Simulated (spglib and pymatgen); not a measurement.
**KReO4 in I4₁/a**

Space group I4₁/a, origin choice 1 (No. 88); a = b = 5.684 Å, c = 12.522 Å, α = β = γ = 90.00°

| atom | site | symmetry | x | y | z |
|---|---|---|---|---|---|
| K | 4b | -4.. | 0.0000 | 0.0000 | 0.5000 |
| Re | 4a | -4.. | 0.0000 | 0.0000 | 0.0000 |
| O | 16f | 1 | 0.2183 | 0.3737 | 0.1707 |

### Question
Generate every atomic position in the conventional cell.

### Answer
24 atoms, in fractional coordinates:

| atom | x | y | z |
|---|---|---|---|
| K | 0.0000 | 0.0000 | 0.5000 |
| K | 0.0000 | 0.5000 | 0.7500 |
| K | 0.5000 | 0.0000 | 0.2500 |
| K | 0.5000 | 0.5000 | 0.0000 |
| Re | 0.0000 | 0.0000 | 0.0000 |
| Re | 0.0000 | 0.5000 | 0.2500 |
| Re | 0.5000 | 0.0000 | 0.7500 |
| Re | 0.5000 | 0.5000 | 0.5000 |
| O | 0.1263 | 0.2183 | 0.9207 |
| O | 0.1263 | 0.7183 | 0.3293 |
| O | 0.2183 | 0.3737 | 0.1707 |
| O | 0.2183 | 0.8737 | 0.0793 |
| O | 0.2817 | 0.1263 | 0.6707 |
| O | 0.2817 | 0.6263 | 0.5793 |
| O | 0.3737 | 0.2817 | 0.4207 |
| O | 0.3737 | 0.7817 | 0.8293 |
| O | 0.6263 | 0.2183 | 0.8293 |
| O | 0.6263 | 0.7183 | 0.4207 |
| O | 0.7183 | 0.3737 | 0.5793 |
| O | 0.7183 | 0.8737 | 0.6707 |
| O | 0.7817 | 0.1263 | 0.0793 |
| O | 0.7817 | 0.6263 | 0.1707 |
| O | 0.8737 | 0.2817 | 0.3293 |
| O | 0.8737 | 0.7817 | 0.9207 |

Structure: Materials Project mp-4757, relaxed with DFT. (spglib and pymatgen; tolerance 0.01 Å.)
